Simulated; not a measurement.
# SbAs (honeycomb monolayer): converging the G0W0 gap

Aim: see how the G0W0 gap of SbAs (honeycomb monolayer) on PBE moves with empty bands and screening cutoff, and what each rung costs.

Calculated with an electronic-structure code; G0W0 on PBE, plane waves, PAW; PAW set soft_1.

**1. The structure**

The cell holds 2 atoms: 1 As and 1 Sb. Its edges and angles: a = 3.831 Å, b = 3.831 Å, c = 26.200 Å, α = 90.0°, β = 90.0°, γ = 120.0°. Vacuum lies along c.

The structure was relaxed with PBE-D3(BJ). The runs that relaxed it are not among those shown. Spin-orbit coupling is left out unless a step names it. The Coulomb interaction is cut off across the vacuum.

**2. 198 empty bands, screening to 41 eV**

G0W0 replaces the xc potential by the self-energy, built once from these orbitals. Only a window of levels is corrected, while the sums run over the empty bands that the input names. This step takes PAW set soft_1 files.

input.yaml reads:

```yaml
crystal:
  lattice:
    - [3.8313664449, 0.0, 0.0]
    - [-1.9156832225, 3.3180606725, 0.0]
    - [0.0, 0.0, 26.2]
  atoms:
    - { symbol: As, position: [0.3333333333, 0.6666666667, 0.5289092242] }
    - { symbol: Sb, position: [0.6666666667, 0.3333333333, 0.4710907758] }
  periodic: [true, true, false]
kpoints:
  mp_grid: { grid: [6, 6, 1] }
hamiltonian:
  xc: pbe
  pseudopotentials: { kind: paw, paw: { folder: soft_1 } }
scf:
  occupations: { method: fixed }
gw:
  n_empty_bands: 198
  ecut_chi: 41
  qp_bands: [v2, c2]
  qp_kpoints: band_edges
  screening: { model: contour_deformation }
```

Run with:

```console
$ dft run input.yaml --threads 4 --pin off --max-ram 17510MiB --backend cpu --events-out ev --progress --plain --runs-dir out
```

Numbers of over 12 decimals in the logs are rounded to 6 here.

Output:

```text
Engine: dft, aarch64-unknown-linux-gnu
Pseudopotentials: kind: paw
Pseudopotential: As, paw, valence charge 15, recommended cutoff 420 eV (normal), soft_1/As.paw
Pseudopotential: Sb, paw, valence charge 15, recommended cutoff 420 eV (normal), soft_1/Sb.paw
Functional definition: PBE
  parameter kappa = 0.804
  parameter beta = 0.066725
  exchange = pbe_x(kappa = kappa, mu = beta*pi^2/3)
  correlation = pbe_c(beta = beta)
Crystal: 2 atoms, lattice volume = 333.073 Å³
Basis set: ecut = 420 eV, 6519 PW (Γ)
Bands: 19, of which v1, the nominal top of the filled ones, is band 15 counted from 1 (14 counted from 0)
Symmetry: 6 space group operations
Space group: P3m1 (ITA 156), of the structure as read, at distance tolerance 6.9e-5 Å
k-points: 7 of 36 (time reversal used)
Non-local potential: As, projectors of the file, l = 0: 2, l = 1: 2, l = 2: 3, l = 3: 1
Non-local potential: Sb, projectors of the file, l = 0: 2, l = 1: 2, l = 2: 2, l = 3: 1
PAW form: soft (Blöchl's): semilocal exchange-correlation on the pseudo side does not see the compensation charge
PAW one-centre angular grid: As, 590 points (default); XC on 64 Gauss nodes
PAW one-centre angular grid: Sb, 590 points (default); XC on 64 Gauss nodes
Initial density: superposition of atomic densities (neutral atoms: chi_scale 0, normalization atom)
Initial wavefunctions: pseudopotential atomic-orbital guess
Functional: x = pbe(κ = 0.804, μ = 0.219515), c = pbe(β = 0.066725)
iter 1 solved again at ethr=2.58e-3 eV; its pass at ethr=3.10e-3 eV (dr2=7.74e-1 eV) is discarded
SCF iter   1: F=—  HF=-11340.718899 eV  |F-HF|=—  |Δ(HF+E_count)|=         —  Δρ=1.05e-2  dr2=7.76e-1  ethr=2.58e-3  ⟨swp⟩=1.6  Hψ=864  notcnv=0  defer=9
preconditioner: auto → none  [insulator: Δε(μ)=1.636 eV  Ē_g=8.840 eV  n_scr=14 (ndim 8)  ℏωp=6.4 eV  f_vac=0.772  ε∞_Penn≈1.5]
SCF iter   2: F=—  HF=-11341.150903 eV  |F-HF|=—  |Δ(HF+E_count)|=   4.32e-1  Δρ=1.17e-2  dr2=5.00e0  ethr=2.58e-3  ⟨swp⟩=4.7  Hψ=440  notcnv=0  defer=10  recentre
SCF iter   3: F=—  HF=-11340.648708 eV  |F-HF|=—  |Δ(HF+E_count)|=   5.02e-1  Δρ=7.25e-3  dr2=3.63e-1  ethr=2.58e-3  ⟨swp⟩=4.3  Hψ=288  notcnv=0  defer=12
SCF iter   4: F=—  HF=-11340.610725 eV  |F-HF|=—  |Δ(HF+E_count)|=   3.80e-2  Δρ=4.25e-3  dr2=5.10e-2  ethr=1.21e-3  ⟨swp⟩=2.4  Hψ=212  notcnv=0  defer=13
SCF iter   5: F=—  HF=-11340.607117 eV  |F-HF|=—  |Δ(HF+E_count)|=   3.61e-3  Δρ=7.11e-4  dr2=5.65e-3  ethr=1.70e-4  ⟨swp⟩=3.3  Hψ=209  notcnv=0  defer=13
SCF iter   6: F=—  HF=-11340.606506 eV  |F-HF|=—  |Δ(HF+E_count)|=   6.11e-4  Δρ=3.47e-4  dr2=1.50e-4  ethr=1.88e-5  ⟨swp⟩=3.3  Hψ=210  notcnv=0  defer=13
SCF iter   7: F=—  HF=-11340.606527 eV  |F-HF|=—  |Δ(HF+E_count)|=   2.10e-5  Δρ=1.28e-4  dr2=6.12e-5  ethr=4.99e-7  ⟨swp⟩=3.7  Hψ=287  notcnv=0  defer=13
SCF iter   8: F=—  HF=-11340.606527 eV  |F-HF|=—  |Δ(HF+E_count)|=   6.11e-7  Δρ=1.50e-5  dr2=1.97e-6  ethr=2.04e-7  ⟨swp⟩=2.6  Hψ=164  notcnv=0  defer=13
SCF iter   9: F=—  HF=-11340.606527 eV  |F-HF|=—  |Δ(HF+E_count)|=   2.42e-7  Δρ=5.83e-6  dr2=1.17e-7  ethr=6.56e-9  ⟨swp⟩=3.6  Hψ=231  notcnv=0  defer=13
SCF iter  10: F=-11340.606527 eV  HF=-11340.606527 eV  |F-HF|=5.77e-9  |Δ(HF+E_count)|=   1.33e-8  Δρ=8.51e-7  dr2=7.42e-9  ethr=3.33e-10  ⟨swp⟩=13.0  Hψ=803  notcnv=0
SCF 1 converged in 10 iterations: F = -11340.606527 eV  dr2 = 7.42e-9
  greatest PAW one-centre occupation: 0.999 electrons in one spin orbital (limit 2), on the As atom at site 0 (counted from 0), in its partial waves of l = 2
NSCF: frozen V_eff on 7 k-points
G₀W₀ screening: q 1/7
[... further progress lines ...]
SCF converged after 10 iterations
Free energy (F): -11340.606527 eV
Harris-Foulkes:  -11340.606527 eV  (|F-HF|=5.77e-9)
Internal energy: -11340.606527 eV  (E = F + TS)
E sigma→0 (E₀):  -11340.606527 eV
Fermi energy:    -5.057844 eV
--- Per-component energies (eV) ---
  E_band       = -835.023664
  E_kinetic    = 258.527169
  E_local      = -39003.326109  (includes V_loc(G=0)·N_el)
  E_nonlocal   = -3.345288
  E_hartree    = 19272.575359
  E_xc         = -168.159976
  E_vxc        = -162.889026  (∫ρ·V_xc dr)
  E_paw        = -6556.930333  (= ΣΔE_a)
  E_vpaw       = -469.144727  (= ΣTr[D̂ρ^β])
  E_aug_tail   = 0.000133  (compensation charges beyond the density's cutoff)
  E_ewald      = 14860.052518
  E_smearing   = -0.000000  (= −TS)
  E_closure    = 0.000000  (closes the sum)
  Σ components = -11340.606527   (vs F -11340.606527, Δ=0.00e0)
--- Band table (eV; the first three rows and the last of 7) ---
  k-point 0: bands = [... 11 lower, -11.8507, -5.7224, -5.0578, -5.0578, -3.2518, -1.7285, -1.7285, -0.6149]
  k-point 1: bands = [... 11 lower, -11.8320, -7.0312, -5.6435, -5.5938, -2.9604, -1.4015 (-1.4015°), -1.2285, -0.1784]
  k-point 2: bands = [... 11 lower, -12.3681, -8.4075, -6.4392, -5.8851, -3.6288, -1.5959, -0.9472, 0.6606]
  k-point 6: bands = [... 11 lower, -13.5408, -9.0105, -7.1590, -6.7951, -3.4075, -1.3628, -0.6556, 2.2658]
  ° read free of the cell's end (the report's vacuum.weakly_bound_levels)
--- G₀W₀: contour deformation, 6 samples at zero and on the imaginary axis and 2 off it, 36 q-points, 198 empty bands' worth ---
  eigenvalues of the whole cell's RPA ε∞ on this k-mesh (on a slab, of 1 + 4πα/V) = 1.1533, 4.1412, 4.1412; static W/v taken at q = 0 is 0.467398
  gw.qp_kpoints: band_edges: 6 of 7 stored k-points solved, in 1 pass; an edge of the gap read off the rows below is read off those points alone
    valence top: of the k-points left out ik 5 came nearest to being solved in a further pass, in band 15 (counted from 1, as in the quasiparticle table): it holds the edge there only if its correction is more favourable than any solved in that band by at least 1.203 eV; those differ by 0.281 eV
    conduction bottom: of the k-points left out ik 5 came nearest to being solved in a further pass, in band 16 (counted from 1, as in the quasiparticle table): it holds the edge there only if its correction is more favourable than any solved in that band by at least 0.783 eV; those differ by 0.250 eV
    ik  band        ε_KS         Σx   Σc(E_QP)       V_xc       Z   E_QP_lin       E_QP  E_QP is
     0    14     -5.0578   -15.6640     1.1030   -14.4369  0.7276    -5.1823    -5.1819  root
     0    15     -5.0578   -15.6640     1.1030   -14.4369  0.7276    -5.1823    -5.1819  root
     0    16     -3.2518    -9.1342    -3.1157   -12.9780  0.7445    -2.5032    -2.5237  root
     0    17     -1.7285    -9.2681    -3.5426   -13.5580  0.7028    -0.9552    -0.9811  root
     1    14     -5.6435   -15.4731     1.2805   -14.0145  0.7219    -5.8226    -5.8216  root
     1    15     -5.5938   -13.5110     1.4409   -11.6647  0.7117    -6.0058    -5.9992  root
     1    16     -2.9604    -8.6892    -3.0947   -12.4339  0.7321    -2.2929    -2.3104  root
     1    17     -1.4015    -8.0124    -3.3597   -12.0351  0.7210    -0.7234    -0.7385  root
     2    14     -6.4392   -15.4785     1.6240   -13.6115  0.7104    -6.6845    -6.6823  root
     2    15     -5.8851   -14.5362     1.4656   -12.7569  0.7085    -6.2028    -6.1988  root
     2    16     -3.6288    -7.9176    -2.8023   -11.2237  0.7377    -3.1163    -3.1251  root
     2    17     -1.5959    -7.0128    -3.5330   -11.0718  0.7126    -1.0593    -1.0700  root
     3    14     -6.7480   -15.5098     1.7658   -13.4807  0.7054    -7.0145    -7.0112  root
     3    15     -6.6038   -14.3191     1.7157   -12.2395  0.6940    -6.9753    -6.9676  root
     3    16     -3.3089    -8.2133    -3.0213   -11.7764  0.7328    -2.7561    -2.7671  root
     3    17     -2.2305    -7.0959    -3.1595   -10.7490  0.7243    -1.7263    -1.7369  root
     4    14     -7.0795   -14.9536     1.7207   -12.9502  0.6999    -7.3660    -7.3622  root
     4    15     -5.5704   -14.3099     1.4191   -12.5603  0.7128    -5.9051    -5.9010  root
     4    16     -2.6141    -8.1484    -3.0184   -11.7468  0.7260    -2.0202    -2.0340  root
     4    17     -1.8808    -8.3948    -3.4613   -12.5248  0.7101    -1.1913    -1.2121  root
     6    14     -7.1590   -15.0947     2.0863   -12.7071  0.6717    -7.4664    -7.4603  root
     6    15     -6.7951   -14.8755     1.8582   -12.6624  0.6933    -7.1552    -7.1499  root
     6    16     -3.4075    -7.3283    -2.9023   -10.7092  0.7314    -2.9206    -2.9288  root
     6    17     -1.3628    -7.3279    -3.6118   -11.5041  0.6916    -0.7936    -0.7984  root
```

Wall time 49 s (4 threads of Arm Neoverse V1, shared host); peak memory 1.8 GiB.

Numbers from this step:

- bands summed: 213
- plane waves in the screening matrix: 171
- q-points in the mesh: 36
- G0W0 gap on the mesh: 2.057 eV
- k of the valence top: 0, 0, 0
- k of the conduction bottom: 0, 0.3333, 0
- starting gap on the mesh: 1.429 eV
- Z at the valence top: 0.7276
- Z at the conduction bottom: 0.7377
- least direct G0W0 gap on the computed points: 2.658 eV

The gap on the mesh goes from 1.43 eV to 2.06 eV, a correction of +0.63 eV. Between the two edge states, bare exchange in place of the xc potential would open the gap by 4.53 eV, and correlation takes back 3.91 eV.

**3. 491 empty bands, screening to 75 eV**

Bands and screening cutoff are moved together, since each hides the error of the other.

Edit input.yaml of step 2 so:

```diff
@@ -16,5 +16,6 @@
   occupations: { method: fixed }
+  convergence: { dr2_threshold: 1.0e-10 }
 gw:
-  n_empty_bands: 198
-  ecut_chi: 41
+  n_empty_bands: 491
+  ecut_chi: 75.0
   qp_bands: [v2, c2]
```

Output:

```text
[...]
Crystal: 2 atoms, lattice volume = 333.073 Å³
Basis set: ecut = 420 eV, 6519 PW (Γ)
Bands: 19, of which v1, the nominal top of the filled ones, is band 15 counted from 1 (14 counted from 0)
[... 1 set-up line left out ...]
[...]
k-points: 7 of 36 (time reversal used)
[...]
SCF iter  12: F=-11340.606527 eV  HF=-11340.606527 eV  |F-HF|=2.18e-11  |Δ(HF+E_count)|=  1.53e-10  Δρ=5.10e-8  dr2=1.10e-11  ethr=1.00e-12  ⟨swp⟩=13.0  Hψ=844  notcnv=0
SCF 1 converged in 12 iterations: F = -11340.606527 eV  dr2 = 1.10e-11
[...]
NSCF: frozen V_eff on 7 k-points
G₀W₀ screening: q 1/7
[... further progress lines ...]
SCF converged after 12 iterations
Free energy (F): -11340.606527 eV
[...]
Internal energy: -11340.606527 eV  (E = F + TS)
E sigma→0 (E₀):  -11340.606527 eV
Fermi energy:    -5.057924 eV
[...]
--- Band table (eV; the first three rows and the last of 7) ---
  k-point 0: bands = [... 11 lower, -11.8507, -5.7224, -5.0579, -5.0579, -3.2519, -1.7286, -1.7286, -0.6150]
  k-point 1: bands = [... 11 lower, -11.8321, -7.0313, -5.6436, -5.5938, -2.9604, -1.4016 (-1.4015°), -1.2286, -0.1785]
  k-point 2: bands = [... 11 lower, -12.3682, -8.4076, -6.4393, -5.8852, -3.6289, -1.5960, -0.9473, 0.6606]
  k-point 6: bands = [... 11 lower, -13.5409, -9.0105, -7.1591, -6.7952, -3.4075, -1.3629, -0.6556, 2.2658]
  ° read free of the cell's end (the report's vacuum.weakly_bound_levels)
[...]
bands read: the sum over 506 bands ends inside a degenerate multiplet in 1 slot, whose members it reads at an even weight; the widest, k=0: bands 506 to 507 (counted from 1) at 1/2 each
[...]
0    14     -5.0579   -15.6640     0.7529   -14.4369  0.7238    -5.5393    -5.5320  root
     0    15     -5.0579   -15.6640     0.7529   -14.4369  0.7238    -5.5393    -5.5320  root
     0    16     -3.2519    -9.1342    -3.3513   -12.9780  0.7430    -2.7511    -2.7594  root
     0    17     -1.7286    -9.2681    -3.8071   -13.5580  0.7034    -1.2326    -1.2457  root
     1    14     -5.6436   -15.4731     0.9533   -14.0145  0.7188    -6.1580    -6.1488  root
     1    15     -5.5938   -13.5111     1.1976   -11.6647  0.7095    -6.2607    -6.2426  root
     1    16     -2.9604    -8.6892    -3.3189   -12.4339  0.7307    -2.5281    -2.5347  root
     1    17     -1.4016    -8.0124    -3.5915   -12.0351  0.7207    -0.9648    -0.9703  root
[...]
6    14     -7.1591   -15.0947     1.8473   -12.7071  0.6648    -7.7190    -7.6993  root
     6    15     -6.7952   -14.8755     1.5968   -12.6624  0.6933    -7.4325    -7.4115  root
     6    16     -3.4075    -7.3283    -3.0667   -10.7092  0.7306    -3.0900    -3.0933  root
     6    17     -1.3629    -7.3279    -3.8091   -11.5041  0.6941    -0.9931    -0.9958  root
```

Elapsed: 4.8 min, on 4 threads; peak memory 5 GiB.

Numbers from this step:

```yaml
bands_summed: 506
plane_waves_in_the_screening_matrix: 499
q_points_in_the_mesh: 36
g0w0_gap_on_the_mesh: 2.223 eV
k_of_the_valence_top: 0, 0, 0
k_of_the_conduction_bottom: 0, 0.3333, 0
starting_gap_on_the_mesh: 1.429 eV
z_at_the_valence_top: 0.7238
z_at_the_conduction_bottom: 0.7367
least_direct_g0w0_gap_on_the_computed_points: 2.773 eV
```

Against the run with 6×6×1 mesh, 198 empty bands, screening to 41 eV, PAW set soft_1 files, the gap moves by +0.17 eV.

**4. Convergence and cost**

Times are wall times on 4 threads of Arm Neoverse V1, shared host, good to a factor of about two.

```tsv
mesh	files	frequency	bands summed	cutoff (eV)	start (eV)	G0W0 (eV)	time	host memory (GiB)
6×6×1	PAW set soft_1	contour deformation	213	41	1.429	2.057	49 s	1.8
6×6×1	PAW set soft_1	contour deformation	506	75	1.429	2.223	4.8 min	5.0
```

The parts of the quasiparticle energy at the two band edges (eV; QP = start + Σx + Σc − Vxc):

```tsv
run	edge	start	Σx	Σc	Vxc	Z	QP
213 bands	valence top	-5.06	-15.66	1.10	-14.44	0.73	-5.18
213 bands	conduction bottom	-3.63	-7.92	-2.80	-11.22	0.74	-3.13
506 bands	valence top	-5.06	-15.66	0.75	-14.44	0.72	-5.53
506 bands	conduction bottom	-3.63	-7.92	-2.99	-11.22	0.74	-3.31
```

**5. What came out**

```yaml
213_bands_41_ev: 2.057 eV
506_bands_75_ev: 2.223 eV
estimated_limit_in_bands_and_cutoff: 2.34 eV
mesh_and_start: 6×6×1, PBE
```

**Reading.** A line in one over the bands through the two rungs gives 2.34 eV, +0.12 eV from the top rung; with two points alone it is an unchecked estimate. The rungs stand 0.29 eV (213 bands) and 0.12 eV (506 bands) from it. From 213 to 506 bands the gap moves by +0.17 eV while the time grows 5.9-fold. Σc changes by −0.35 eV at the valence top and −0.18 eV at the conduction bottom, so both edges matter. The mesh in the plane is coarse for a sheet; gap and any exciton binding can still move on denser ones. The many-body steps are scalar-relativistic: spin-orbit coupling is not in them.

[Paths, hosts, dates, memory and timing lines, banners, echoed tables and standing remarks are left out of the program output.]

[Logs are printed without paths, hosts, clocks, repeated set-up lines and the standing remarks that a program may print on its own settings, such as how far it seeks lower states.]

[Runs of the session that timed out or met a known fault of the program may be left out.]

[Cells called generated may have been cut or substituted from an entry of the Crystallography Open Database or the Materials Project.]

[Hosts, paths, dates, database ids (printed as entryN), source tags and the programs' standing remarks are cut or masked in the printed files.]
